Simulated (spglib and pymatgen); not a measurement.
# Sr₂CoWO₆: a form to analyse

Space group P2₁/c (No. 14); a = 5.7227 Å, b = 5.6798 Å, c = 9.8226 Å, α = γ = 90.00°, β = 125.56°

| atom | site | symmetry | x | y | z |
|---|---|---|---|---|---|
| Sr | 4e | 1 | 0.2489 | 0.5128 | 0.2511 |
| Co | 2d | -1 | 0.5000 | 0.0000 | 0.5000 |
| W | 2a | -1 | 0.0000 | 0.0000 | 0.0000 |
| O | 4e | 1 | 0.7050 | 0.4924 | 0.2585 |
| O | 4e | 1 | 0.8094 | 0.2605 | 0.0289 |
| O | 4e | 1 | 0.2318 | 0.2786 | 0.4731 |

Task: Which lines does a powder of this crystal give with Cu Kα radiation (λ = 1.54184 Å)?

Result: Simulated powder pattern, Cu Kα, λ = 1.54184 Å (kinematic, ideal powder, no thermal factors, no anomalous dispersion; the 30 strongest lines at most, above 1 %, up to 2θ = 90°):

```json
[
 {"2θ (°)": "19.06", "d (Å)": "4.655", "I/Imax (%)": "18", "hkl": "(100)"},
 {"2θ (°)": "19.09", "d (Å)": "4.650", "I/Imax (%)": "16", "hkl": "(-1 0 2)"},
 {"2θ (°)": "19.17", "d (Å)": "4.629", "I/Imax (%)": "35", "hkl": "(011)"},
 {"2θ (°)": "22.05", "d (Å)": "4.031", "I/Imax (%)": "17", "hkl": "(-1 1 1)"},
 {"2θ (°)": "22.25", "d (Å)": "3.995", "I/Imax (%)": "7.9", "hkl": "(002)"},
 {"2θ (°)": "31.26", "d (Å)": "2.861", "I/Imax (%)": "50", "hkl": "(-2 0 2)"},
 {"2θ (°)": "31.50", "d (Å)": "2.840", "I/Imax (%)": "50", "hkl": "(020)"},
 {"2θ (°)": "31.51", "d (Å)": "2.839", "I/Imax (%)": "100", "hkl": "(111)"},
 {"2θ (°)": "31.54", "d (Å)": "2.836", "I/Imax (%)": "100", "hkl": "(-1 1 3)"},
 {"2θ (°)": "36.94", "d (Å)": "2.433", "I/Imax (%)": "9.3", "hkl": "(-2 1 3)"},
 {"2θ (°)": "37.09", "d (Å)": "2.424", "I/Imax (%)": "8.1", "hkl": "(-1 2 2)"},
 {"2θ (°)": "44.97", "d (Å)": "2.016", "I/Imax (%)": "62", "hkl": "(-2 2 2)"},
 {"2θ (°)": "45.40", "d (Å)": "1.998", "I/Imax (%)": "30", "hkl": "(004)"},
 {"2θ (°)": "55.78", "d (Å)": "1.648", "I/Imax (%)": "21", "hkl": "(-3 1 1)"},
 {"2θ (°)": "55.83", "d (Å)": "1.647", "I/Imax (%)": "22", "hkl": "(-3 1 5)"},
 {"2θ (°)": "56.10", "d (Å)": "1.639", "I/Imax (%)": "19", "hkl": "(131)"},
 {"2θ (°)": "56.12", "d (Å)": "1.639", "I/Imax (%)": "31", "hkl": "(-1 3 3)+(202)"},
 {"2θ (°)": "56.19", "d (Å)": "1.637", "I/Imax (%)": "9.9", "hkl": "(-2 0 6)"},
 {"2θ (°)": "56.31", "d (Å)": "1.634", "I/Imax (%)": "21", "hkl": "(024)"},
 {"2θ (°)": "65.21", "d (Å)": "1.431", "I/Imax (%)": "9.0", "hkl": "(-4 0 4)"},
 {"2θ (°)": "65.77", "d (Å)": "1.420", "I/Imax (%)": "9.2", "hkl": "(040)"},
 {"2θ (°)": "65.79", "d (Å)": "1.420", "I/Imax (%)": "18", "hkl": "(222)"},
 {"2θ (°)": "65.85", "d (Å)": "1.418", "I/Imax (%)": "18", "hkl": "(-2 2 6)"},
 {"2θ (°)": "74.22", "d (Å)": "1.278", "I/Imax (%)": "8.3", "hkl": "(-4 2 4)"},
 {"2θ (°)": "74.47", "d (Å)": "1.274", "I/Imax (%)": "8.9", "hkl": "(-3 3 1)"},
 {"2θ (°)": "74.52", "d (Å)": "1.273", "I/Imax (%)": "8.8", "hkl": "(-3 3 5)"},
 {"2θ (°)": "74.62", "d (Å)": "1.272", "I/Imax (%)": "8.5", "hkl": "(-2 4 2)"},
 {"2θ (°)": "75.10", "d (Å)": "1.265", "I/Imax (%)": "8.6", "hkl": "(115)"},
 {"2θ (°)": "75.15", "d (Å)": "1.264", "I/Imax (%)": "8.6", "hkl": "(-1 1 7)"},
 {"2θ (°)": "83.53", "d (Å)": "1.157", "I/Imax (%)": "8.9", "hkl": "(044)"}
]
```

Structure: Materials Project mp-19207, relaxed with DFT. Analysis: spglib and pymatgen, 0.01 Å.
